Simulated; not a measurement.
# Offsets and T(E) for GaAs/GaP, part 4 of 4

Is the second crystal in GaAs/GaP a barrier for electrons, for holes, or both? The lead is GaAs zinc blende(111) and the layer set into it GaP zinc blende(111), on a common net of side 4.066 Å (+0.0 % and +4.4 % against typed lattice constants near PBE's). Layer spacings come from each crystal relaxed along the normal on that net, and the joins take bond lengths estimated from both crystals. The first steps treat the bulk crystals alone.

PBE DFT, plane waves, PAW files (the session's first sound run).

So far. Step 9 (T(E) of the stack, stack GaAs 12 / GaP 8, barrier …): At the listed wavevectors the lead's channels close after -0.17 eV and open again at +0.03 eV (grid energies). At +0.23 eV, 0.2 eV over the upper of these grid energies, the mean transmission is 0.66, and at -0.37 eV it is 0.76. In the worse lead the potential repeats within 25.2 meV, which the program flags as too much for a lead, so a field runs through the lead, as a polar stacking gives, or the lead is short.

## (13) Relaxing the interfaces

This step: PBE DFT, plane waves, PAW files.

The stack is relaxed at a fixed cell, since the spacings at the joins were only estimated. The total length stays as laid. The atoms in the middle of the lead are held.

File input.yaml:

```yaml
crystal:
  lattice:
    - [4.066, 0.0, 0.0]
    - [-2.033, 3.5212592918, 0.0]
    - [2.033, -1.1737530973, 32.3645109187]
  atoms:
    - { symbol: As, position: [0.0, 0.0, 0.0] }
    - { symbol: Ga, position: [0.3248469296, 0.6751530704, 0.0254592113] }
    - { symbol: As, position: [0.2992301087, 0.7007698913, 0.1023096739] }
    - { symbol: Ga, position: [0.6240770382, 0.3759229618, 0.1277688853] }
    - { symbol: As, position: [0.5984602174, 0.4015397826, 0.2046193479] }
    - { symbol: Ga, position: [-0.0766928531, 0.0766928531, 0.2300785592] }
    - { symbol: As, position: [-0.1023096739, 0.1023096739, 0.3069290218] }
    - { symbol: Ga, position: [0.2225372556, 0.7774627444, 0.3323882332] }
    - { symbol: As, position: [0.1969204348, 0.8030795652, 0.4092386957] }
    - { symbol: Ga, position: [0.5217673643, 0.4782326357, 0.4346979071] }
    - { symbol: As, position: [0.4961505434, 0.5038494566, 0.5115483697] }
    - { symbol: Ga, position: [-0.179002527, 0.179002527, 0.537007581] }
    - { symbol: P, position: [-0.2034854408, 0.2034854408, 0.6104563225] }
    - { symbol: Ga, position: [0.1222543246, 0.8777456754, 0.6332370263] }
    - { symbol: P, position: [0.0976693961, 0.9023306039, 0.7069918116] }
    - { symbol: Ga, position: [0.4234091615, 0.5765908385, 0.7297725154] }
    - { symbol: P, position: [0.3988242331, 0.6011757669, 0.8035273007] }
    - { symbol: Ga, position: [-0.2754360015, 0.2754360015, 0.8263080045] }
    - { symbol: P, position: [-0.3000209299, 0.3000209299, 0.9000627898] }
    - { symbol: Ga, position: [0.0257188355, 0.9742811645, 0.9228434936] }
kpoints:
  mp_grid: { grid: [8, 8, 1] }
scf:
  occupations: { method: fixed }
  max_iter: 120
hamiltonian:
  xc: pbe
relax:
  f_tol: 0.03
  max_steps: 40
  constraints: [{ sites: [2, 3, 4, 5, 6, 7, 8, 9] }]
output:
  forces: true
```

Launch:

```bash
$ dft run input.yaml --threads 4 --pin off --max-ram 10240MiB --backend cpu --events-out ev --progress --plain --runs-dir out
```

Numbers of over 12 decimals in the logs are rounded to 6 here.

Output:

```text
[...]
Crystal: 20 atoms, lattice volume = 463.377 Å³
Basis set: ecut = 420 eV, 9013 PW (Γ), exchange–correlation on 60×60×450 points (8 copies of the dense FFT grid, shifted against one another)
Bands: 144, of which v1, the nominal top of the filled ones, is band 120 counted from 1 (119 counted from 0)
Symmetry: 2 space group operations
k-points: 21 of 64 (time reversal used)
[...]
SCF iter   1: F=—  HF=-69997.062401 eV  |F-HF|=—  |Δ(HF+E_count)|=         —  Δρ=1.64e-3  dr2=8.02e-2  ethr=1.77e-3  ⟨swp⟩=5.2  Hψ=9158  notcnv=0  defer=394
[...]
SCF iter   7: F=-69997.042445 eV  HF=-69997.042442 eV  |F-HF|=2.68e-6  |Δ(HF+E_count)|=   1.19e-5  Δρ=2.32e-5  dr2=4.91e-6  ethr=9.37e-9  ⟨swp⟩=4.0  Hψ=8605  notcnv=0
SCF 1 converged in 7 iterations: F = -69997.042445 eV  dr2 = 4.91e-6
[...]
relax step   1: F+E_penalty+E_count = -69997.04244453 eV  Δ(F+E_penalty+E_count) = +0.000e0 eV  max|allowed force component| = 7.694e-2 eV/Å  Δτ_max = 0.0000 Å  (7 SCF iters, dr2 threshold 2.25e-5 eV, accepted)
[...]
SCF iter   8: F=-69997.043513 eV  HF=-69997.043513 eV  |F-HF|=4.70e-9  |Δ(HF+E_count)|=   1.05e-8  Δρ=9.79e-7  dr2=1.39e-8  ethr=4.17e-11  ⟨swp⟩=4.0  Hψ=8561  notcnv=0
SCF 2 converged in 8 iterations: F = -69997.043513 eV  dr2 = 1.39e-8
relax step   2: F+E_penalty+E_count = -69997.04351341 eV  Δ(F+E_penalty+E_count) = -1.069e-3 eV  max|allowed force component| = 3.292e-2 eV/Å  Δτ_max = 0.0154 Å  (8 SCF iters, accepted)
SCF iter   1: F=—  HF=-69997.043588 eV  |F-HF|=—  |Δ(HF+E_count)|=         —  Δρ=1.52e-4  dr2=5.94e-5  ethr=1.71e-7  ⟨swp⟩=2.7  Hψ=5476  notcnv=0  defer=462
[...]
SCF iter   6: F=-69997.043592 eV  HF=-69997.043592 eV  |F-HF|=6.69e-10  |Δ(HF+E_count)|=   5.98e-9  Δρ=9.84e-7  dr2=7.87e-9  ethr=4.17e-11  ⟨swp⟩=4.0  Hψ=8784  notcnv=0
SCF 3 converged in 6 iterations: F = -69997.043592 eV  dr2 = 7.87e-9
relax step   3: F+E_penalty+E_count = -69997.04359245 eV  Δ(F+E_penalty+E_count) = -7.904e-5 eV  max|allowed force component| = 3.635e-3 eV/Å  Δτ_max = 0.0030 Å  (6 SCF iters, accepted)
SCF converged after 6 iterations
Free energy (F): -69997.043592 eV
[...]
Internal energy: -69997.043592 eV  (E = F + TS)
E sigma→0 (E₀):  -69997.043592 eV
Fermi energy:    7.009955 eV
[...]
--- Forces (eV/Å), atoms counted from 1 ---
  atom   1  As     0.00000284    -0.00000164     0.00118512
  atom   2  Ga    -0.00000183     0.00000105     0.00072257
  atom   3  As     0.00000983    -0.00000568    -0.01684555
  atom   4  Ga    -0.00000854     0.00000493     0.02718607
  atom   5  As     0.00006696    -0.00003866    -0.02854820
  atom   6  Ga    -0.00004362     0.00002518     0.02814404
  atom   7  As    -0.00001759     0.00001015    -0.02802407
  atom   8  Ga    -0.00000178     0.00000103     0.02996480
  atom   9  As     0.00000345    -0.00000199    -0.02951423
  atom  10  Ga    -0.00001121     0.00000647     0.01541112
  atom  11  As    -0.00000148     0.00000085     0.00311163
  atom  12  Ga     0.00000205    -0.00000118    -0.00363480
  atom  13  P      0.00000131    -0.00000076     0.00341188
  atom  14  Ga    -0.00000074     0.00000043    -0.00191099
  atom  15  P      0.00000025    -0.00000014     0.00229754
  atom  16  Ga     0.00000121    -0.00000070    -0.00174921
  atom  17  P     -0.00000189     0.00000109     0.00150271
  atom  18  Ga     0.00000196    -0.00000113    -0.00053789
  atom  19  P      0.00000037    -0.00000021     0.00126780
  atom  20  Ga    -0.00000147     0.00000085    -0.00344199
  max |Σ_I F_I| component: 1.64e-6 eV/Å
--- Relaxed structure (3 steps of the walk, 3 accepted, 0 SCFs on fresh bases) ---
  F+E_penalty+E_count = -69997.04359245 eV   max|allowed force component| = 3.635e-3 eV/Å
  atoms:
    - { symbol: As, position: [-7.428049953748687e-6, 7.428049953774696e-6, 2.537946672092665e-5] }
    - { symbol: Ga, position: [0.324822, 0.675178, 0.025536] }
    - { symbol: As, position: [0.2992301087, 0.7007698913, 0.1023096739] }
    - { symbol: Ga, position: [0.624077, 0.375923, 0.1277688853] }
    - { symbol: As, position: [0.598460, 0.401540, 0.204619] }
    - { symbol: Ga, position: [-0.076693, 0.076693, 0.230079] }
    - { symbol: As, position: [-0.102310, 0.102310, 0.306929] }
    - { symbol: Ga, position: [0.222537, 0.777463, 0.332388] }
    - { symbol: As, position: [0.196920, 0.803080, 0.409239] }
    - { symbol: Ga, position: [0.521767, 0.478233, 0.434698] }
    - { symbol: As, position: [0.496196, 0.503804, 0.511414] }
    - { symbol: Ga, position: [-0.179018, 0.179018, 0.537053] }
    - { symbol: P, position: [-0.203608, 0.203608, 0.610814] }
    - { symbol: Ga, position: [0.122141, 0.877859, 0.633567] }
    - { symbol: P, position: [0.097529, 0.902471, 0.707411] }
    - { symbol: Ga, position: [0.423291, 0.576709, 0.730127] }
    - { symbol: P, position: [0.398681, 0.601319, 0.803964] }
    - { symbol: Ga, position: [-0.275556, 0.275556, 0.826674] }
    - { symbol: P, position: [-0.300181, 0.300181, 0.900555] }
    - { symbol: Ga, position: [0.025602, 0.974398, 0.923202] }
```

Elapsed: 83 s, on 4 threads of Arm Neoverse V2, shared host; peak memory 2.1 GiB; 5.4 min of CPU time.

Relaxation path:

```tsv
step	energy less that of the first step (eV)	largest force component (eV/Å)
1	0.0000	0.0769
2	-0.0011	0.0329
3	-0.0011	0.0036
```

The atoms that moved most (Å):

```tsv
atom	dx	dy	dz	length
P19	0.000	0.000	0.016	0.016
P17	0.000	0.000	0.014	0.014
P15	0.000	0.000	0.014	0.014
Ga18	0.000	0.000	0.012	0.012
Ga20	0.000	0.000	0.012	0.012
P13	0.000	0.000	0.012	0.012
Ga16	0.000	0.000	0.011	0.011
Ga14	0.000	0.000	0.011	0.011
```

This step gave:

| Quantity | Value |
| --- | --- |
| free energy | -69997.0436 eV |
| Fermi energy | 7.010 eV |

The largest force component on a free atom ends at 0.0036 eV/Å.

## (14) T(E) with relaxed joins, stack GaAs 12 / GaP 8, barrier thickness 12.61 Å

This step: PBE DFT, plane waves, PAW files; ballistic transmission by layer matching, the first crystal as both leads.

T(E) again on the relaxed positions.

File input.yaml:

```yaml
crystal:
  lattice:
    - [4.066, 0.0, 0.0]
    - [-2.033, 3.5212592918, 0.0]
    - [2.033, -1.1737530973, 32.3645109187]
  atoms:
    - { symbol: As, position: [-7.428e-06, 7.428e-06, 2.53795e-05] }
    - { symbol: Ga, position: [0.3248218936, 0.6751781064, 0.0255364148] }
    - { symbol: As, position: [0.2992301087, 0.7007698913, 0.1023096739] }
    - { symbol: Ga, position: [0.6240770382, 0.3759229618, 0.1277688853] }
    - { symbol: As, position: [0.5984602174, 0.4015397826, 0.2046193479] }
    - { symbol: Ga, position: [-0.0766928531, 0.0766928531, 0.2300785592] }
    - { symbol: As, position: [-0.1023096739, 0.1023096739, 0.3069290218] }
    - { symbol: Ga, position: [0.2225372556, 0.7774627444, 0.3323882332] }
    - { symbol: As, position: [0.1969204348, 0.8030795652, 0.4092386957] }
    - { symbol: Ga, position: [0.5217673643, 0.4782326357, 0.4346979071] }
    - { symbol: As, position: [0.496195852, 0.503804148, 0.5114135584] }
    - { symbol: Ga, position: [-0.1790182575, 0.1790182575, 0.5370534205] }
    - { symbol: P, position: [-0.2036080728, 0.2036080728, 0.6108139296] }
    - { symbol: Ga, position: [0.1221412801, 0.8778587199, 0.6335670908] }
    - { symbol: P, position: [0.0975294569, 0.9024705431, 0.7074106638] }
    - { symbol: Ga, position: [0.4232906829, 0.5767093171, 0.7301269769] }
    - { symbol: P, position: [0.3986807154, 0.6013192846, 0.8039640895] }
    - { symbol: Ga, position: [-0.2755558311, 0.2755558311, 0.8266743065] }
    - { symbol: P, position: [-0.3001814063, 0.3001814063, 0.9005549579] }
    - { symbol: Ga, position: [0.0256021307, 0.9743978693, 0.9232021776] }
kpoints:
  mp_grid: { grid: [8, 8, 1] }
scf:
  occupations: { method: fermi_dirac, width: 0.02585 }
  max_iter: 120
hamiltonian:
  xc: pbe
output:
  eigenvalues: true
  dos: null
  transmission:
    leads: [[5, 7]]
    kpoints: [[0.0, 0.0]]
    e_range: [-1.57, 2.03]
    de: 0.04
  write_potential: true
  write_density: true
  volumetric_format: npy
checkpoint:
  write: relaxed.run
  compress: false
  write_wavefunctions: false
```

Output:

```text
Warning: the atoms were moved onto the symmetric positions of the space group found under crystal.symmetry.tolerance 1.0e-5 (fractional; no operation is sought that the atoms, as they stand in a round, miss by more than twice it, and no atom is moved by as much as it), and the run uses the moved positions. Before a round's move an operation carried an atom to 4.51e-5 Å from where it should land, the largest such dist [...]
[...]
Crystal: 20 atoms, lattice volume = 463.377 Å³
Basis set: ecut = 420 eV, 9013 PW (Γ)
Bands: 144, of which v1, the nominal top of the filled ones, is band 120 counted from 1 (119 counted from 0)
Symmetry: 2 space group operations
k-points: 21 of 64 (time reversal used)
[...]
SCF iter   1: F=—  HF=-69997.064355 eV  |F-HF|=—  |Δ(HF+E_count)|=         —  Δρ=1.68e-3  dr2=7.72e-2  ethr=1.77e-3  ⟨swp⟩=6.9  Hψ=11626  notcnv=0  defer=33
[...]
SCF iter  10: F=-69997.043585 eV  HF=-69997.043585 eV  |F-HF|=4.79e-9  |Δ(HF+E_count)|=   1.21e-7  Δρ=7.66e-7  dr2=4.69e-9  ethr=4.17e-11  ⟨swp⟩=10.8  Hψ=12194  notcnv=0
SCF 1 converged in 10 iterations: F = -69997.043585 eV  dr2 = 4.69e-9
[...]
transmission: 5 of 44 steps passed
transmission: 9 of 44 steps passed
[...]
transmission: 44 of 44 steps passed
SCF converged after 10 iterations
Free energy (F): -69997.043585 eV
[...]
Internal energy: -69997.043568 eV  (E = F + TS)
E sigma→0 (E₀):  -69997.043577 eV
Entropy (-TS):   -0.000017 eV (-0.001 meV/atom)
Fermi energy:    7.203831 eV
[...]
--- Band table (eV; the first three rows and the last of 21) ---
  k-point 0: bands = [... 116 lower, 6.8411, 6.9785, 7.0099, 7.0099, 7.3761, 7.5621, 7.7707, 7.9341, ... 20 higher]
  k-point 1: bands = [... 116 lower, 6.4633, 6.6579, 6.7746, 6.8359, 8.4681, 8.5280, 8.6836, 8.7197, ... 20 higher]
  k-point 2: bands = [... 116 lower, 6.1350, 6.2560, 6.2840, 6.4301, 8.4435, 8.7830, 8.8967, 8.9929, ... 20 higher]
  k-point 20: bands = [... 116 lower, 5.6040, 5.7437, 5.9481, 5.9505, 8.0291, 8.2973, 8.5407, 8.6755, ... 20 higher]
--- Transmission ---
  basis      : 121 plane waves across, 44 finite elements along
  points     : 1, as listed
[...]
channels       : 0.000000e0 a spin
[...]
slowest decay  : 0.0064 /Å at (0.0000, 0.0000)
  junction   : crystal 0 to crystal 0, 8.28 to 37.33 Å
    transmission   : 0.000000e0 a spin
[...]
```

Elapsed: 54 s, on 4 threads; peak memory 2.1 GiB; 3.5 min of CPU time.

Numbers from this step:

```
Fermi energy                     : 7.204 eV
potential step in the lower lead : 26.2 meV
```

One spin. Transmission, mean over the listed wavevectors against energy, zero at the Fermi level:

```tsv
energy (eV)	transmission, mean over the listed wavevectors
-1.410	0.966
-1.210	1.09
-1.010	1.77
-0.890	2.85
-0.810	1.88
-0.610	0.913
-0.410	0.785
-0.210	0.736
-0.010	0
0.190	0.648
0.390	0.684
0.590	0.724
0.790	1.37
0.830	1.59
0.990	1.16
1.190	0.557
1.390	0
1.590	0
1.790	0
1.990	0
```

At the listed wavevectors the lead's channels close after -0.17 eV and open again at +0.03 eV (grid energies). At +0.23 eV, 0.2 eV over the upper of these grid energies, the mean transmission is 0.66, and at -0.37 eV it is 0.77. In the worse lead the potential repeats within 26 meV, which the program flags as too much for a lead, so a field runs through the lead, as a polar stacking gives, or the lead is short.

## (15) Band offsets on the relaxed joins

This step: Band offsets by the line-up of averaged potentials, PBE DFT, plane waves, PAW files.

The spacings at the joins set the interface dipole, so the alignment is repeated on the relaxed stack.

File align.yaml:

```yaml
offset:
  left: { bulk: { run: GaAs.run }, window: [5.758, 12.344], period: 3.3112 }
  right: { bulk: { run: GaP.run }, window: [23.179, 27.381], period: 3.1243 }
  interface: { run: relaxed.run, axis: 3 }
```

Launch:

```bash
$ dft align-bands align.yaml -- --threads 4 --pin off
```

Output:

```text
valence offset -0.269 eV, conduction offset +0.264 eV (right less left)
[...]
line-up -1.6085 eV
[...]
```

Run time: 0.07 s. Hardware: 4 threads.

This step gave:

* valence-band offset: -0.2688 eV
* conduction-band offset: 0.2643 eV
* line-up of the mean potentials: -1.609 eV
* climb of the potential across the left window: 0.04894 eV
* climb of the potential across the right window: -0.04358 eV

The valence offset is -0.27 eV. The program warns that the averaged potential varies by up to 0.049 eV inside a window, over its limit of 0.03 eV, so these middles are not quite bulk-like. The climbs have opposite signs, a built-in field, so the offset depends on where the windows lie. By hand: the valence edge lies +1.602 eV from the mean potential in the first crystal and +2.942 eV in the second, and the means differ by -1.609 eV across the join, so the offset is (+2.942) − (+1.602) + (-1.609) = -0.269 eV.

## (16) The same cell, other settings

This step: PBE DFT, plane waves, PAW files; ballistic transmission by layer matching, the first crystal as both leads; changed: scf.convergence.dr2_threshold = 1e-08, accuracy = "low", kpoints.mp_grid.grid = [12, 12, 1].

System of this step: GaAs (12) / GaP (2). The cell holds 14 atoms: 6 As, 7 Ga and 1 P. Cell: a = 4.066 Å, b = 4.066 Å, c = 23.111 Å, α = 95.0°, β = 85.0°, γ = 120.0°. Regions: 0: GaAs, 12 atoms (6 As and 6 Ga); 1: GaP, 2 atoms (1 P and 1 Ga). The structure's axis is c.

This run repeats an earlier one, its twin (the barrier run, GaAs 12 / GaP 2), with three settings changed (kpoints.mp_grid.grid, scf.convergence.dr2_threshold, accuracy; files written aside). It is meant to test whether the SCF mesh is converged, whether the numerical route changes the result or only the time and how the run responds. Where the input is shown as a difference, that is against the step before, not the twin.

File input.yaml:

```yaml
crystal:
  lattice:
    - [4.066, 0.0, 0.0]
    - [-2.033, 3.5212592918, 0.0]
    - [2.033, -1.1737530973, 22.9915392462]
  atoms:
    - { symbol: As, position: [0.0, 0.0, 0.0] }
    - { symbol: Ga, position: [0.3213872733, 0.6786127267, 0.0358381801] }
    - { symbol: As, position: [0.285327231, 0.714672769, 0.1440183071] }
    - { symbol: Ga, position: [0.6067145043, 0.3932854957, 0.1798564871] }
    - { symbol: As, position: [0.570654462, 0.429345538, 0.2880366141] }
    - { symbol: Ga, position: [-0.1079582647, 0.1079582647, 0.3238747942] }
    - { symbol: As, position: [-0.1440183071, 0.1440183071, 0.4320549212] }
    - { symbol: Ga, position: [0.1773689662, 0.8226310338, 0.4678931013] }
    - { symbol: As, position: [0.1413089239, 0.8586910761, 0.5760732283] }
    - { symbol: Ga, position: [0.4626961972, 0.5373038028, 0.6119114084] }
    - { symbol: As, position: [0.4266361549, 0.5733638451, 0.7200915354] }
    - { symbol: Ga, position: [-0.2519765718, 0.2519765718, 0.7559297154] }
    - { symbol: P, position: [-0.2864404467, 0.2864404467, 0.85932134] }
    - { symbol: Ga, position: [0.0362036453, 0.9637963547, 0.8913890641] }
kpoints:
  mp_grid: { grid: [12, 12, 1] }
scf:
  occupations: { method: fermi_dirac, width: 0.02585 }
  max_iter: 120
  convergence: { dr2_threshold: 1.0e-08 }
hamiltonian:
  xc: pbe
output:
  eigenvalues: true
  transmission:
    leads: [[5, 7]]
    kpoints: [[0.0, 0.0]]
    e_range: [-1.57, 2.03]
    de: 0.04
  write_potential: true
  write_density: true
  volumetric_format: npy
accuracy: low
```

Launch:

```bash
$ dft run input.yaml --threads 4 --pin off --max-ram 10240MiB --backend cpu --events-out ev --progress --plain --runs-dir out
```

Output:

```text
[...]
Crystal: 14 atoms, lattice volume = 329.180 Å³
Basis set: ecut = 420 eV, 6449 PW (Γ)
Bands: 112, of which v1, the nominal top of the filled ones, is band 93 counted from 1 (92 counted from 0)
Symmetry: 2 space group operations
k-points: 43 of 144 (time reversal used)
[...]
SCF iter   1: F=—  HF=-56378.644162 eV  |F-HF|=—  |Δ(HF+E_count)|=         —  Δρ=1.84e-3  dr2=2.46e-2  ethr=1.77e-3  ⟨swp⟩=6.4  Hψ=18002  notcnv=0  defer=38
[...]
SCF iter  10: F=-56378.632394 eV  HF=-56378.632394 eV  |F-HF|=2.68e-9  |Δ(HF+E_count)|=   3.11e-8  Δρ=5.77e-7  dr2=1.31e-9  ethr=5.38e-12  ⟨swp⟩=9.3  Hψ=18944  notcnv=0
SCF 1 converged in 10 iterations: F = -56378.632394 eV  dr2 = 1.31e-9
[...]
transmission: 5 of 31 steps passed
transmission: 13 of 31 steps passed
[...]
transmission: 31 of 31 steps passed
SCF converged after 10 iterations
Free energy (F): -56378.632394 eV
[...]
Internal energy: -56378.632330 eV  (E = F + TS)
E sigma→0 (E₀):  -56378.632362 eV
Entropy (-TS):   -0.000064 eV (-0.005 meV/atom)
Fermi energy:    7.481679 eV
[...]
--- Band table (eV; the first three rows and the last of 43) ---
  k-point 0: bands = [... 89 lower, 7.0900, 7.3317, 7.3317, 7.3551, 7.5899, 8.0906, 8.2614, 8.4753, ... 15 higher]
  k-point 1: bands = [... 89 lower, 6.8083, 7.1203, 7.2101, 7.2637, 8.4513, 8.6666, 8.8684, 9.0303, ... 15 higher]
  k-point 2: bands = [... 89 lower, 6.5604, 6.8445, 6.9887, 7.0151, 9.0251, 9.2507, 9.4355, 9.6071, ... 15 higher]
  k-point 42: bands = [... 89 lower, 5.8284, 5.8755, 6.1349, 6.2021, 8.7202, 8.7737, 8.8575, 9.0377, ... 15 higher]
--- Transmission ---
  basis      : 121 plane waves across, 31 finite elements along
  points     : 1, as listed
[...]
channels       : 0.000000e0 a spin
[...]
slowest decay  : 0.0090 /Å at (0.0000, 0.0000)
  junction   : crystal 0 to crystal 0, 8.28 to 27.96 Å
    transmission   : 0.000000e0 a spin
[...]
```

Elapsed: 52 s, on 4 threads; peak memory 1.6 GiB; 3.4 min of CPU time.

This number moved little. The mean transmission between -1.57 and +2.03 eV is 1.07 against 1.07 in the twin: no change within 1 %, at 2.0 times the CPU time.

The two runs compared:

```tsv
quantity	this run	sound run	difference
free energy (eV)	-56378.63	-56378.61	-0.0175
Fermi energy (eV)	7.4817	7.4811	5.5e-4
potential step in the lower lead (meV)	9.2	9	0.200
```

## (17) Summary of results

| Property | Result |
| --- | --- |
| valence-band offset (barrier less lead) | -0.278 eV |
| conduction-band offset (barrier less lead) | 0.255 eV |
| valence-band offset, relaxed joins | -0.269 eV |
| conduction-band offset, relaxed joins | 0.264 eV |

In words: On joins as laid the valence offset is -0.28 eV and the conduction offset +0.26 eV. The second crystal's gap straddles the lead's (type I), so it is a barrier for electrons and for holes. The averaged potential climbs by up to 0.055 eV across a window, a built-in field, so the offset depends on where it is read. The offsets join the lowest edges, whatever their valley, so carriers of one wavevector can meet a higher barrier. On relaxed joins the offsets are -0.27 and +0.26 eV, of the same type. A semilocal functional narrows gaps, and that error enters the offsets. The transmission is the mean over the listed wavevectors alone, without spin-orbit coupling.

[Logs are printed without paths, hosts, clocks, repeated set-up lines and the standing remarks that a program may print on its own settings, such as how far it seeks lower states.]

[Hosts, paths, dates, database ids (printed as entryN), source tags and the programs' standing remarks are cut or masked in the printed files.]
